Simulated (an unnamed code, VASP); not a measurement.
## Cross-check of ScAlPt (ScAlPt in the AlB2 type) between VASP and the unnamed code

Wanted: the spread between two codes on one cell, functional and k mesh. The cell is generated by rule, not measured, and may not be a known phase. The cell is taken from a series of runs on this material, whose earlier steps may have relaxed, scaled, displaced or heated it; both programs get it as it stands.

Calculated with the unnamed code; plane waves, with VASP 6.6.1 beside it; PBEsol.

**1. The structure**

The structure is hexagonal, space group P-6m2 (No. 187). Conventional cell: a = 4.316 Å, b = 4.316 Å, c = 3.228 Å, α = 90.00°, β = 90.00°, γ = 120.00°. Nearest to Sc lie 6 Pt at 2.97 Å and 6 Al at 2.97 Å and 2 Sc at 3.23 Å. Nearest to Al lie 3 Pt at 2.49 Å and 6 Sc at 2.97 Å. Nearest to Pt lie 3 Al at 2.49 Å and 6 Sc at 2.97 Å. Farther neighbours are not listed.

Coordinates:

```xyz
3
Lattice="4.3164 0.0000 0.0000 -2.1582 3.7381 0.0000 0.0000 0.0000 3.2282" Properties=species:S:1:pos:R:3 pbc="T T T"
Sc    0.0000    0.0000    0.0000
Al    0.0000    2.4921    1.6141
Pt    2.1582    1.2460    1.6141
```

**2. VASP: relaxation of cell and atoms, PBEsol, pair 1**

The relaxed volume is the usual yardstick between codes: in a stiff, nearly cubic crystal its relative difference is about their pressure difference at one cell divided by the bulk modulus.

Lines of VASP's logs that name or quote its potential files are left out.

Input file INCAR:

```
SYSTEM = ScAlPt
PREC = Accurate
ENCUT = 500
EDIFF = 1E-07
NELM = 120
ISMEAR = 0
SIGMA = 0.1
LREAL = .FALSE.
ALGO = Normal
GGA = PS
NBANDS = 18
LASPH = .TRUE.
LORBIT = 11
LWAVE = .FALSE.
LCHARG = .FALSE.
ISIF = 3
IBRION = 2
NSW = 80
EDIFFG = -0.005
GGA_COMPAT = .FALSE.
NELMIN = 4
KPAR = 2
```

Input file POSCAR:

```
ScAlPt
1.0
    4.3163600000      0.0000000000      0.0000000000
   -2.1581800000      3.7380770000      0.0000000000
    0.0000000000      0.0000000000      3.2282480000
Sc Al Pt
1 1 1
Direct
    0.0000000000      0.0000000000      0.0000000000
    0.3333334225      0.6666668450      0.5000000000
    0.6666667113      0.3333334225      0.5000000000
```

Input file KPOINTS:

```
Automatic mesh
0
Gamma
9 9 10
0 0 0
```

PAW data sets: Sc_sv, Al and Pt (PBE family, release 64).

Command:

```console
mpirun -np 2 vasp_std
```

Numbers of over 12 decimals in the logs are rounded to 6 here.

The program printed:

```text
[banner, memory and clock lines left out]
running    2 mpi-ranks, on    1 nodes
 distrk:  each k-point on    1 cores,    2 groups
 distr:  one band on    1 cores,    1 groups

 POSCAR found type information on POSCAR ScAlPt
 POSCAR found :  3 types and       3 ions
|                                                                             |
|               ----> ADVICE to this user running VASP <----                  |
|                                                                             |
|     You enforced a specific xc type in the INCAR file but a different       |
|     [... a line on the potential file left out ...]
|     I HOPE YOU KNOW WHAT YOU ARE DOING!                                     |
|                                                                             |

 LDA part: xc-table for (Slater+PW92), standard interpolation
 POSCAR, INCAR and KPOINTS ok, starting setup
 FFT: planning ... GRIDC
 FFT: planning ... GRID_SOFT
 FFT: planning ... GRID
 WAVECAR not read
 entering main loop
       N       E                     dE             d eps       ncg     rms          rms(c)
DAV:   1     0.173162580034E+03    0.17316E+03   -0.10703E+04  2608   0.128E+03
DAV:   2    -0.817740646995E+01   -0.18134E+03   -0.17710E+03  2608   0.361E+02
DAV:   3    -0.221984326026E+02   -0.14021E+02   -0.13387E+02  4056   0.865E+01
DAV:   4    -0.225671739181E+02   -0.36874E+00   -0.36678E+00  4048   0.164E+01
DAV:   5    -0.225692036754E+02   -0.20298E-02   -0.20290E-02  3728   0.110E+00    0.109E+01
DAV:   6    -0.207688923042E+02    0.18003E+01   -0.45686E+00  4262   0.224E+01    0.336E+00
DAV:   7    -0.206070734719E+02    0.16182E+00   -0.63547E-01  4104   0.837E+00    0.145E+00
DAV:   8    -0.205784988258E+02    0.28575E-01   -0.12684E-01  4174   0.332E+00    0.783E-01
DAV:   9    -0.205657103486E+02    0.12788E-01   -0.19291E-02  3206   0.862E-01    0.247E-01
DAV:  10    -0.205653884442E+02    0.32190E-03   -0.20977E-03  3874   0.485E-01    0.106E-01
DAV:  11    -0.205653258022E+02    0.62642E-04   -0.41637E-04  3702   0.253E-01    0.193E-02
DAV:  12    -0.205653251444E+02    0.65789E-06   -0.18426E-05  4006   0.490E-02    0.146E-02
DAV:  13    -0.205653243769E+02    0.76744E-06   -0.11598E-06  3358   0.813E-03    0.278E-03
DAV:  14    -0.205653243731E+02    0.38212E-08   -0.32718E-07  2986   0.573E-03
   1 F= -.20565324E+02 E0= -.20561123E+02  d E =-.205653E+02
[...]
2 F= -.20566479E+02 E0= -.20562162E+02  d E =-.115511E-02
[...]
3 F= -.20566920E+02 E0= -.20562428E+02  d E =-.159546E-02
[...]
4 F= -.20566897E+02 E0= -.20562257E+02  d E =0.232304E-04
[...]
5 F= -.20567167E+02 E0= -.20562605E+02  d E =-.247290E-03
[...]
6 F= -.20567167E+02 E0= -.20562606E+02  d E =-.247287E-03
[...]
7 F= -.20567167E+02 E0= -.20562608E+02  d E =-.246951E-03
 curvature:  -1.33 expect dE=-0.238E-04 dE for cont linesearch -0.142E-06
 ZBRENT: accuracy reached
 trial: gam= 0.08955 g(F)=  0.572E-42 g(S)=  0.180E-04 ort = 0.113E-04 (trialstep = 0.107E+01)
 search vector abs. value=  0.296E-04
 bond charge predicted
       N       E                     dE             d eps       ncg     rms          rms(c)
DAV:   1    -0.205672438414E+02   -0.76957E-04   -0.42828E-03  2726   0.897E-01    0.451E-02
DAV:   2    -0.205672010428E+02    0.42799E-04   -0.15512E-04  3746   0.127E-01    0.269E-02
DAV:   3    -0.205671879458E+02    0.13097E-04   -0.47638E-05  4024   0.646E-02    0.140E-02
DAV:   4    -0.205671826756E+02    0.52701E-05   -0.17459E-05  3950   0.379E-02    0.353E-03
DAV:   5    -0.205671827554E+02   -0.79733E-07   -0.57527E-07  2904   0.612E-03
   8 F= -.20567183E+02 E0= -.20562590E+02  d E =-.159705E-04
 trial-energy change:   -0.000016  1 .order   -0.000016   -0.000020   -0.000012
 step:   2.6093(harm=  2.6093)  dis= 0.00000  next Energy=   -20.567192 (dE=-0.248E-04)
 reached required accuracy - stopping structural energy minimisation
```

OUTCAR, selected parts (step 2):

```text
ion  position               nearest neighbor table
   1  0.000  0.000  0.000-   3 2.97   3 2.97   2 2.97   2 2.97   2 2.97   2 2.97   3 2.97   3 2.97
                             3 2.97   3 2.97   2 2.97   2 2.97
   2  0.333  0.667  0.500-   3 2.49   3 2.49   3 2.49   1 2.97   1 2.97   1 2.97   1 2.97   1 2.97
                             1 2.97
   3  0.667  0.333  0.500-   2 2.49   2 2.49   2 2.49   1 2.97   1 2.97   1 2.97   1 2.97   1 2.97
                             1 2.97

  LATTYP: Found a hexagonal cell.
 ALAT       =     4.3163600000
 C/A-ratio  =     0.7479098129

 Subroutine GETGRP returns: Found 12 space group operations
 (whereof 12 operations were pure point group operations)

The static configuration has the point symmetry D_3h.

 Found     72 irreducible k-points:

   k-points           NKPTS =     72   k-points in BZ     NKDIM =     72   number of bands    NBANDS=     18

   dimension x,y,z NGX =    32 NGY =   32 NGZ =   24
   dimension x,y,z NGXF=    64 NGYF=   64 NGZF=   48

   ENCUT  =  500.0 eV  36.75 Ry    6.06 a.u.   7.87  7.87  5.89*2*pi/ulx,y,z

   NELECT =      24.0000    total number of electrons

 k-points in reciprocal lattice and weights: Automatic mesh
   0.00000000  0.00000000  0.00000000       0.001
   0.11111111  0.00000000  0.00000000       0.007
   0.22222222  0.00000000  0.00000000       0.007
   0.33333333  0.00000000  0.00000000       0.007
   0.44444444  0.00000000  0.00000000       0.007
   0.11111111  0.11111111  0.00000000       0.007
   0.22222222  0.11111111  0.00000000       0.015
   0.33333333  0.11111111  0.00000000       0.015
   0.44444444  0.11111111  0.00000000       0.007
[...]
0.33333333  0.22222222  0.50000000       0.015
   0.33333333  0.33333333  0.50000000       0.002

 average (electrostatic) potential at core
       1 -43.3883       2 -71.9314       3 -66.4502

 E-fermi :   7.3529

 k-point     1 :       0.0000    0.0000    0.0000
  band No.  band energies     occupation
    ...
      8       3.0678      2.00000
      9       4.9392      2.00000
     10       4.9392      2.00000
     11       7.2363      1.90099
     12       7.2363      1.90098
     13       7.5266      0.01402
     14      10.2263      0.00000
     15      10.2263      0.00000
     16      10.9940      0.00000
     17      12.3866      0.00000
    ...

 k-point     2 :       0.1111    0.0000    0.0000
  band No.  band energies     occupation
    ...
      8       3.0907      2.00000
      9       4.9207      2.00000
     10       4.9233      2.00000
     11       6.7667      2.00000
     12       7.2390      1.89286
     13       7.6925      0.00000
     14      10.0822      0.00000
     15      10.2585      0.00000
     16      11.1724      0.00000
     17      11.7117      0.00000
    ...

 k-point     3 :       0.2222    0.0000    0.0000
  band No.  band energies     occupation
    ...
      8       3.2772      2.00000
      9       4.8748      2.00000
     10       4.8806      2.00000
     11       5.8498      2.00000
     12       7.2315      1.91392
     13       7.7975      0.00000
     14       9.8415      0.00000
     15      10.3391      0.00000
     16      10.5464      0.00000
     17      10.6910      0.00000
    ...

  Total        0.0077654      0.0077654     -0.0124796      0.0000000      0.0000000      0.0000000
  in kB        0.2400410      0.2400409     -0.3857627      0.0000000      0.0000000      0.0000000
  external PRESSURE =       0.0314397 kB  Pullay stress =       0.0000000 kB

  energy-cutoff  :      500.00
  volume of cell :       51.83
      direct lattice vectors                 reciprocal lattice vectors
     4.330708310  0.000000000  0.000000000     0.230909110  0.133315451 -0.000000000
    -2.165354155  3.750502997 -0.000000000    -0.000000000  0.266630903 -0.000000000
     0.000000000  0.000000000  3.191120553    -0.000000000  0.000000000  0.313369546

 POSITION                                       TOTAL-FORCE (eV/Angst)
 -----------------------------------------------------------------------------------
     -2.16535      3.75050     -0.00000        -0.000000      0.000000      0.000000
     -0.00000      2.50034      1.59556         0.000000     -0.000000     -0.000000
      2.16535      1.25017      1.59556         0.000000     -0.000000      0.000000
 -----------------------------------------------------------------------------------
    total drift:                                0.000000     -0.000020      0.000000

  FREE ENERGIE OF THE ION-ELECTRON SYSTEM (eV)
  ---------------------------------------------------
  free  energy   TOTEN  =       -20.5671827554 eV

  energy  without entropy=      -20.5579975759  energy(sigma->0) =      -20.56259017

 reached required accuracy - stopping structural energy minimisation

 total charge
# of ion       s       p       d       tot
------------------------------------------
    1        2.214   6.173   1.023   9.409
    2        0.435   0.408   0.000   0.842
    3        0.761   0.614   8.070   9.445
--------------------------------------------------
tot          3.410   7.195   9.093  19.697

[... 3 further parts left out ...]
```

CONTCAR:

```
ScAlPt
   1.00000000000000
     4.3307083103354120    0.0000000000000000    0.0000000000000000
    -2.1653541551677060    3.7505029971523212   -0.0000000000000000
     0.0000000000000000    0.0000000000000000    3.1911205533029774
  Sc              Al              Pt
     1     1     1
Direct
     0.0000000000000000    1.0000000000000000    0.0000000000000000
     0.3333334224999973    0.6666668450000017    0.5000000000000000
     0.6666667113000031    0.3333334224999973    0.5000000000000000
```

The run keeps the 12 symmetry operations of its start, so it cannot find a distortion of lower symmetry.

**3. The unnamed code: relaxation of cell and atoms, PBEsol, pair 1**

The unnamed code runs on its PAW soft_1 files.

The same cell, functional, mesh and smearing now go to the unnamed code, which takes its cutoff from its data sets.

Input file input.yaml:

```yaml
crystal:
  lattice:
    - [4.3163598513, 0.0, 0.0]
    - [-2.1581799256, 3.7380772831, 0.0]
    - [0.0, 0.0, 3.2282481043]
  atoms:
    - { symbol: Sc, position: [0.0, 0.0, 0.0] }
    - { symbol: Al, position: [0.3333333333, 0.6666666667, 0.5] }
    - { symbol: Pt, position: [0.6666666667, 0.3333333333, 0.5] }
kpoints:
  mp_grid: { grid: [9, 9, 10] }
hamiltonian:
  xc: pbesol
  pseudopotentials: { kind: paw, paw: { folder: soft_1 }, xc_functional: pbe }
scf:
  occupations: { method: gaussian, width: 0.1 }
output:
  forces: true
  stress: true
  eigenvalues: true
relax:
  adjacent_minimum: "off"
  f_tol: 0.005
  max_steps: 80
  cell: { stress_tol: 0.05 }
```

Command:

```console
dft run input.yaml --threads 4 --pin off --max-ram 12288MiB --backend cpu --events-out ev --progress --plain --runs-dir out
```

The program printed:

```text
Engine: dft, x86_64-unknown-linux-gnu
Pseudopotentials: kind: paw
Pseudopotential: Sc, paw, valence charge 11, recommended cutoff 420 eV (normal), soft_1/Sc.paw
Pseudopotential: Al, paw, valence charge 3, recommended cutoff 420 eV (normal), soft_1/Al.paw
Pseudopotential: Pt, paw, valence charge 18, recommended cutoff 420 eV (normal), soft_1/Pt.paw
Functional definition: PBEsol
  exchange = pbesol_x
  correlation = pbesol_c
Crystal: 3 atoms, lattice volume = 52.087 Å³
Basis set: ecut = 420 eV, 1013 PW (Γ), exchange–correlation on 60×60×48 points (8 copies of the dense FFT grid, shifted against one another)
Bands: 20, of which v1, the nominal top of the filled ones, is band 16 counted from 1 (15 counted from 0)
Symmetry: 12 space group operations
Space group: P-6m2 (ITA 187), of the structure as read, at distance tolerance 3.7e-5 Å
k-points: 72 of 810 (time reversal used)
Non-local potential: Sc, projectors of the file, l = 0: 3, l = 1: 2, l = 2: 3, l = 3: 1
Non-local potential: Al, projectors of the file, l = 0: 2, l = 1: 2, l = 2: 1
Non-local potential: Pt, projectors of the file, l = 0: 3, l = 1: 2, l = 2: 2, l = 3: 1
PAW form: soft (Blöchl's): semilocal exchange-correlation on the pseudo side does not see the compensation charge
PAW frozen core: Sc, regenerated for the run's functional, and the local potential with it (the file was generated under x = pbe(κ = 0.804, μ = 0.219515), c = pbe(β = 0.066725))
PAW frozen core: Al, regenerated for the run's functional, and the local potential with it (the file was generated under x = pbe(κ = 0.804, μ = 0.219515), c = pbe(β = 0.066725))
PAW frozen core: Pt, regenerated for the run's functional, and the local potential with it (the file was generated under x = pbe(κ = 0.804, μ = 0.219515), c = pbe(β = 0.066725))
PAW one-centre angular grid: Sc, 590 points (default); XC on 64 Gauss nodes
PAW one-centre angular grid: Al, 110 points (default); XC on 64 Gauss nodes
PAW one-centre angular grid: Pt, 590 points (default); XC on 64 Gauss nodes
Initial density: superposition of atomic densities (chi_scale 0.1, normalization cell, long waves kept (reshape's long-wave potential 0.00 eV rms))
Initial wavefunctions: pseudopotential atomic-orbital guess
Functional: x = pbesol(κ = 0.804, μ = 0.123457), c = pbesol(β = 0.046)
SCF iter   1: F=—  HF=-15030.861177 eV  |F-HF|=—  |Δ(HF+E_count)|=         —  Δρ=2.46e-1  dr2=6.29e1  ethr=3.10e-3  ⟨swp⟩=4.2  Hψ=5619  notcnv=0
preconditioner: auto → none  [metal: Δε(μ)=0.015 eV  Ē_g=4.059 eV  σ=0.100 eV  W_gap=0.09  n_scr=8 (ndim 8)  ℏωp=20.6 eV  f_vac=0.000  D(μ)=2.96/eV (n_scr^D=26)  sad-step TF]
SCF iter   2: F=—  HF=-15027.450717 eV  |F-HF|=—  |Δ(HF+E_count)|=    3.41e0  Δρ=1.73e-1  dr2=3.22e1  ethr=3.10e-3  ⟨swp⟩=2.1  Hψ=3311  notcnv=0  defer=5
SCF iter   3: F=—  HF=-15024.450337 eV  |F-HF|=—  |Δ(HF+E_count)|=    3.00e0  Δρ=3.90e-2  dr2=1.65e0  ethr=3.10e-3  ⟨swp⟩=3.4  Hψ=2998  notcnv=0  defer=5
SCF iter   4: F=—  HF=-15024.248363 eV  |F-HF|=—  |Δ(HF+E_count)|=   2.02e-1  Δρ=1.32e-2  dr2=1.64e-1  ethr=3.10e-3  ⟨swp⟩=2.5  Hψ=2649  notcnv=0  defer=6
SCF iter   5: F=—  HF=-15024.219457 eV  |F-HF|=—  |Δ(HF+E_count)|=   2.89e-2  Δρ=3.82e-3  dr2=1.10e-2  ethr=5.13e-4  ⟨swp⟩=2.1  Hψ=1987  notcnv=0  defer=6
SCF iter   6: F=—  HF=-15024.217622 eV  |F-HF|=—  |Δ(HF+E_count)|=   1.84e-3  Δρ=1.20e-3  dr2=1.40e-3  ethr=3.42e-5  ⟨swp⟩=2.0  Hψ=1671  notcnv=0  defer=6
SCF iter   7: F=—  HF=-15024.217403 eV  |F-HF|=—  |Δ(HF+E_count)|=   2.19e-4  Δρ=1.64e-4  dr2=2.37e-5  ethr=4.36e-6  ⟨swp⟩=2.2  Hψ=1727  notcnv=0  defer=6
SCF iter   8: F=—  HF=-15024.217392 eV  |F-HF|=—  |Δ(HF+E_count)|=   1.02e-5  Δρ=3.45e-5  dr2=5.19e-7  ethr=7.41e-8  ⟨swp⟩=2.0  Hψ=2046  notcnv=0  defer=6
SCF iter   9: F=-15024.217392 eV  HF=-15024.217392 eV  |F-HF|=3.67e-9  |Δ(HF+E_count)|=   1.55e-7  Δρ=5.06e-6  dr2=9.92e-9  ethr=3.13e-10  ⟨swp⟩=5.4  Hψ=6279  notcnv=0
SCF 1 converged in 9 iterations: F = -15024.217392 eV  dr2 = 9.92e-9
  greatest PAW one-centre occupation: 1.000 electrons in one spin orbital (limit 2), on the Pt atom at site 2 (counted from 0), in its partial waves of l = 0
relax step   1: F+E_penalty+E_count = -15024.21739216 eV  Δ(F+E_penalty+E_count) = +0.000e0 eV  max|allowed force component| = 1.033e-16 eV/Å  Δτ_max = 0.0000 Å  P = -0.121 GPa  Ω = 52.087 Å³  (9 SCF iters, dr2 threshold 1.00e-7 eV, accepted)
[...]
relax step   3: F+E_penalty+E_count = -15024.21864015 eV  Δ(F+E_penalty+E_count) = +4.273e-4 eV  max|allowed force component| = 2.853e-17 eV/Å  Δτ_max = 0.0000 Å  P = -0.688 GPa  Ω = 51.983 Å³  energy of the carried Pulay correction = +7.242e-6 eV  (6 SCF iters, dr2 threshold 3.00e-7 eV, rejected (line search))
[...]
relax step   4: F+E_penalty+E_count = -15024.21934972 eV  Δ(F+E_penalty+E_count) = -2.822e-4 eV  max|allowed force component| = 3.084e-17 eV/Å  Δτ_max = 0.0000 Å  P = +0.002 GPa  Ω = 51.777 Å³  energy of the carried Pulay correction = +4.752e-5 eV  (7 SCF iters, accepted)
[...]
relax step   5: F+E_penalty+E_count = -15024.21930412 eV  Δ(F+E_penalty+E_count) = +4.560e-5 eV  max|allowed force component| = 1.156e-17 eV/Å  Δτ_max = 0.0000 Å  P = +0.002 GPa  Ω = 51.777 Å³  stress off target by 1.60e-2 GPa  SCF on the basis re-selected at this cell (its energy is not comparable with the rows above)  (8 SCF iters)
basis re-selected at this cell: Δ(F+E_penalty+E_count) = +4.560e-5 eV, ΔP = -0.000 GPa vs the last step (what re-selecting the basis moved, of the pressure what is left beyond the Pulay correction that the steps carried, after the strain that the cell walked since its last selection, with what the two solves' SCF thresholds leave and, on support functions, any second-order correction that the steps lacked; it is no m [...]
SCF converged after 8 iterations
Free energy (F): -15024.219304 eV
Harris-Foulkes:  -15024.219304 eV  (|F-HF|=5.46e-12)
Internal energy: -15024.210062 eV  (E = F + TS)
E sigma→0 (E₀):  -15024.214683 eV
Entropy (-TS):   -0.009242 eV (-3.081 meV/atom)
Fermi energy:    13.458279 eV
--- Per-component energies (eV) ---
  E_band       = -402.780054
  E_kinetic    = 827.853492
  E_local      = -3069.581818  (includes V_loc(G=0)·N_el)
  E_nonlocal   = 359.934594
  E_hartree    = 1191.699040
  E_xc         = -355.225963
  E_vxc        = -407.542089  (∫ρ·V_xc dr)
  E_paw        = -10769.819660  (= ΣΔE_a)
  E_vpaw       = -496.843472  (= ΣTr[D̂ρ^β])
  E_aug_tail   = 0.001159  (compensation charges beyond the density's cutoff)
  E_ewald      = -3209.506101
  E_core_change = 0.435196  (= ΣΔE_core)
  E_smearing   = -0.009242  (= −TS)
  E_closure    = 0.000000  (closes the sum)
  Σ components = -15024.219304   (vs F -15024.219304, Δ=0.00e0)
--- Forces (eV/Å), atoms counted from 1 ---
  atom   1  Sc    -0.00000000    -0.00000000    -0.00000000
  atom   2  Al    -0.00000000     0.00000000     0.00000000
  atom   3  Pt     0.00000000     0.00000000    -0.00000000
  max |Σ_I F_I| component: 6.94e-18 eV/Å
--- Stress (GPa, compression-positive) ---
       -0.004943      -0.000000      -0.000000
       -0.000000      -0.004943       0.000000
        0.000000       0.000000       0.015983
  P = ⅓ Tr σ = 0.0020 GPa (0.020 kbar)
--- Band table (eV; the first three rows and the last of 72) ---
  k-point 0: bands = [... 12 lower, 11.0413, 11.0413, 13.3390, 13.3390, 13.6256, 16.3413, 16.3413, 17.0846]
  k-point 1: bands = [... 12 lower, 10.8531, 10.8531, 13.5388, 13.5388, 13.7373, 16.1861, 16.1861, 17.0286]
  k-point 2: bands = [... 12 lower, 10.4467, 10.4467, 13.8655, 13.9873, 13.9873, 15.9237, 15.9237, 16.6437]
  k-point 71: bands = [... 12 lower, 9.9838, 11.2429, 12.8984, 13.0034, 13.1286, 13.3701, 16.4100, 16.7010]
--- Relaxed structure (4 steps of the walk, 3 accepted, 1 SCFs on fresh bases) ---
  F+E_penalty+E_count = -15024.21930412 eV   max|allowed force component| = 1.156e-17 eV/Å   (the final SCF, on the basis selected at the relaxed cell)
  cell:  # Å, volume = 51.7767 Å³
    - [4.331050, -2.896582644304019e-11, 7.423495364054702e-19]
    - [-2.165525, 3.750800, -3.711747681984352e-19]
    - [5.552105399431646e-19, 0, 3.187256]
  atoms:
    - { symbol: Sc, position: [0, 0, 0] }
    - { symbol: Al, position: [0.333333, 0.666667, 0.5] }
    - { symbol: Pt, position: [0.666667, 0.333333, 0.5] }
```

Run time: 12 s. Hardware: 4 threads of Intel Xeon at 2.60GHz (Ice Lake), shared host; peak memory 0.52 GiB.

**4. Comparison**

Known differences besides the potentials themselves: the data sets hold 32 valence electrons in the unnamed code (on its PAW soft_1 files) and 24 in VASP; the cutoff is 420 eV in the unnamed code and 500 eV in VASP; the unnamed code makes its cores anew for this functional, VASP keeps those of its PBE data sets; the unnamed code adds a Pulay correction to the stress that steers its cell, VASP none. Total energies have different zeros and are not compared.

The two programs side by side:

```tsv
quantity	unnamed code	VASP	difference
volume (Å³)	51.78	51.83	-0.11 %
edge a after relaxation, in the typed setting (Å)	4.331	4.331	+0.01 %
edge c after relaxation, in the typed setting (Å)	3.187	3.191	-0.12 %
```

(Part 1 of 2 ends here.)

[Lines on the potential files, build, host, timing and source positions are cut from VASP's logs without a mark.]

[Logs are printed without paths, hosts, clocks, repeated set-up lines and the standing remarks that a program may print on its own settings, such as how far it seeks lower states.]

[Hosts, paths, dates, database ids (printed as entryN), source tags and the programs' standing remarks are cut or masked in the printed files.]

[VASP runs that did not converge can be left out without a line of their own.]
